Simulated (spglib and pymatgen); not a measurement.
Space group F-43m (No. 216); a = 8.9267 Å, b = 8.9267 Å, c = 8.9267 Å, α = 90.00°, β = 90.00°, γ = 90.00°

```
atom  site  symmetry       x       y       z
----  ----  --------  ------  ------  ------
Cs      4c      -43m  0.2500  0.2500  0.2500
Rb      4d      -43m  0.7500  0.7500  0.7500
Mn      4a      -43m  0.0000  0.0000  0.0000
F      24f      2.mm  0.0000  0.0000  0.2072
```

**Question.** What layers does a cut along (111) meet, and what is the surface unit cell?

**Answer.** Surface mesh 6.312 Å × 6.312 Å, angle 120.0°, area 34.50 Å². The stacking repeats (up to a lateral shift) every 5.154 Å. Layers (atoms within 0.1 Å grouped), per mesh:

```tsv
layer	height (Å)	atoms	formal charge	gap to next (Å)
1	0.00	Cs	+1	0.22
2	0.22	F3	-3	1.07
3	1.29	Mn	+4	1.07
4	2.36	F3	-3	0.22
5	2.58	Rb	+1	2.58
```

With formal charges Cs +1, Rb +1, Mn +4, F -1: the layers are charged, but a repeat unit that starts at layer 1 has no dipole, Tasker type II (non-polar for that cut).

The structure is the DFT-relaxed one (GGA, GGA+U or r2SCAN) of Materials Project entry mp-1228944. Worked out with spglib and pymatgen to 0.01 Å.
